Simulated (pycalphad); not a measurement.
CALPHAD calculation (pycalphad, COST 507 light-alloy database (1999)), 1 atm. The database dates from 1999; later assessments differ in places, in temperatures and in the compounds included. Amounts are mole fractions of atoms.

Give the equilibrium state of Ce-73.3Al (at.%) at 1550 K.

AL2_CEND, fraction 0.533, with 66.7 Al at.%; LIQUID, fraction 0.467, with 80.9 Al at.%.

Give the equilibrium state of Ce-73.3Al (at.%) at 1350 K.


```
T = 1350.00 K, P = 101325 Pa, N = 1 mol of atoms
G = -112430 J/mol, H = -12719 J/mol, S = 73.86 J/(mol K)  (SER reference)
chemical potentials (J/mol): Ce -203048, Al -79422
phase             fraction      x(Ce)      x(Al)
AL3_CEND            0.7960     0.2500     0.7500
AL2_CEND            0.2040     0.3333     0.6667
```

Database names, with the compositions (at.%) that they take in these runs: AL2_CEND: Al 67 Ce 33; AL3_CEND: Al 75 Ce 25.
